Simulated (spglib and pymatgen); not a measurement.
Here is the system:

```
CELL_PARAMETERS angstrom
      3.17337    -5.56377     0.00000
      3.17337     5.56377     0.00000
      0.00000     0.00000     6.74664
ATOMIC_POSITIONS crystal
  K  0.75000 0.25000 0.65800
  K  0.25000 0.75000 0.34200
  K  0.75000 0.75000 0.00000
  K  0.25000 0.25000 0.00000
  Na 0.25000 0.25000 0.50000
  Na 0.75000 0.75000 0.50000
  Fe 0.75000 0.25000 0.16580
  Fe 0.25000 0.75000 0.83420
  O  0.00000 0.50000 0.00000
  O  0.50000 0.00000 0.00000
  O  0.10680 0.89320 0.68560
  O  0.89320 0.10680 0.31440
  O  0.39320 0.60680 0.68560
  O  0.60680 0.39320 0.31440
```

**Question.** Reduce this cell to its standard setting and name the space group.

**Answer.** Orthorhombic, point group mmm, Pearson symbol oS28; the primitive cell holds 14 atoms. Sites, in one of the equivalent choices of origin:

Space group Cmme (No. 67); a = 6.347 Å, b = 11.128 Å, c = 6.747 Å, α = 90.00°, β = 90.00°, γ = 90.00°

| atom | site | symmetry | x | y | z |
|---|---|---|---|---|---|
| K | 4g | mm2 | 0.0000 | 0.2500 | 0.3420 |
| K | 4a | 222 | 0.2500 | 0.0000 | 0.0000 |
| Na | 4b | 222 | 0.2500 | 0.5000 | 0.5000 |
| Fe | 4g | mm2 | 0.0000 | 0.7500 | 0.1658 |
| O | 4e | .2/m. | 0.2500 | 0.2500 | 0.0000 |
| O | 8m | m.. | 0.0000 | 0.1068 | 0.6856 |

The structure is the DFT-relaxed one (GGA, GGA+U or r2SCAN) of Materials Project entry mp-560924. By spglib and pymatgen, symprec 0.01 Å.
